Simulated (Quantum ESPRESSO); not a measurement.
```
CELL_PARAMETERS angstrom
      0.00000     4.18525     4.18525
      4.18525     0.00000     4.18525
      4.18525     4.18525     0.00000
ATOMIC_POSITIONS crystal
  Li 0.00000 0.00000 0.00000
  F  0.26714 0.73286 0.73286
  F  0.73286 0.26714 0.26714
  F  0.73286 0.26714 0.73286
  F  0.26714 0.73286 0.26714
  F  0.73286 0.73286 0.26714
  F  0.26714 0.26714 0.73286
  Ga 0.50000 0.50000 0.50000
  Tl 0.25000 0.25000 0.25000
  Tl 0.75000 0.75000 0.75000
```

The geometry is that of Materials Project entry mp-989577, symmetrised and not relaxed again.

What does LDA (pw.x of Quantum ESPRESSO, ONCV potentials, scalar-relativistic) give for the electronic structure near the Fermi level?

The LDA gap is direct, 4.14 eV at X. Spin-orbit coupling is left out; with 6p states at a band edge it can lower the gap by many tenths of an eV, most of a small gap.

The structure is a Materials Project entry; no match was found in the copy of COD used, and its stability was not checked.
